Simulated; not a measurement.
Job for the program: R-CCSD(T)/cc-pVDZ on C3H6O2 (SMILES CCC(=O)O).

Input for the program:
```yaml
crystal:
  periodic: [false, false, false]
  atoms:
    - {symbol: C, position_ang: [-1.45223581, 0.18461569, 0.26138098]}
    - {symbol: C, position_ang: [-0.21131093, -0.32599304, -0.45492111]}
    - {symbol: C, position_ang: [1.07347781, 0.13380916, 0.18457158]}
    - {symbol: O, position_ang: [1.17131241, 0.83136308, 1.15972636]}
    - {symbol: O, position_ang: [2.15610900, -0.33945880, -0.48021317]}
    - {symbol: H, position_ang: [-2.35223371, -0.17463170, -0.23857067]}
    - {symbol: H, position_ang: [-1.47615319, 1.27401083, 0.27387777]}
    - {symbol: H, position_ang: [-1.47384828, -0.15503891, 1.29659731]}
    - {symbol: H, position_ang: [-0.18862490, -0.00377630, -1.49964938]}
    - {symbol: H, position_ang: [-0.18629292, -1.41877076, -0.48685834]}
    - {symbol: H, position_ang: [2.93980052, -0.00612926, -0.01594132]}
basis:
  gaussian:
    orbitals: cc-pVDZ
magnetization: {spin_polarized: false}
correlation: {method: ccsd_t, electrons: outside_noble_gas}
scf: {lower_state_search: off}
```

It printed:

```
WARN dft: RAYON_NUM_THREADS=1 ignored (pool sized by the plan → 1); use --threads N
Functional definition: HF
these checks for a lower state are left out or cut short: stability, starts, cluster_reference, orbital_swaps, neighbouring_geometries, increment
integrals: 0.12 GiB planned
907 factors; integrals over basis functions are off by at most 1.3e-3 eV
mean field: 0.25 GiB planned
mean field evaluation 1: about -7257.6905 eV, gradient 4.3e1 eV
mean field evaluation 2: about -7257.8680 eV, gradient 4.4e1 eV
mean field evaluation 4: about -7261.8635 eV, gradient 4.7e0 eV
mean field evaluation 8: about -7261.9425 eV, gradient 4.5e-1 eV
mean field evaluation 16: about -7261.9441 eV, gradient 7.1e-7 eV
mean field -7261.94407406 eV, -266.8715223993 hartree, gradient 7.1e-7 eV, S^2 0.000000; 0 other end points of the search recorded, 0 dependent functions left out
5 core orbitals not correlated
reference -7261.94407406 eV, -266.8715223993 hartree; 15, 15 occupied and 80, 80 virtual orbitals, 907 factors
second order -21.26129704 eV of doubles, -0.00000000 eV of singles
coupled cluster: 0.42 GiB planned
cycle   1  -21.61123609 eV  change   -3.5e-1 eV  update   1.1e-1
cycle   2  -22.16491245 eV  change   -5.5e-1 eV  update   3.3e-2
cycle   3  -22.32066502 eV  change   -1.6e-1 eV  update   1.8e-2
cycle   4  -22.31273655 eV  change    7.9e-3 eV  update   4.2e-3
cycle   5  -22.31218573 eV  change    5.5e-4 eV  update   1.6e-3
cycle   6  -22.31235613 eV  change   -1.7e-4 eV  update   4.8e-4
cycle   7  -22.31197308 eV  change    3.8e-4 eV  update   1.7e-4
cycle   8  -22.31191697 eV  change    5.6e-5 eV  update   6.1e-5
cycle   9  -22.31194403 eV  change   -2.7e-5 eV  update   2.2e-5
perturbative correction -0.67019625 eV, -0.0246292580 hartree
Total energy: -7284.92621434 eV, -267.7161004768 hartree
Checks for a lower state left out: stability, starts, cluster_reference, orbital_swaps, neighbouring_geometries, increment
```

The calculation finished and met its thresholds.

Cost: very roughly 18 core-seconds.
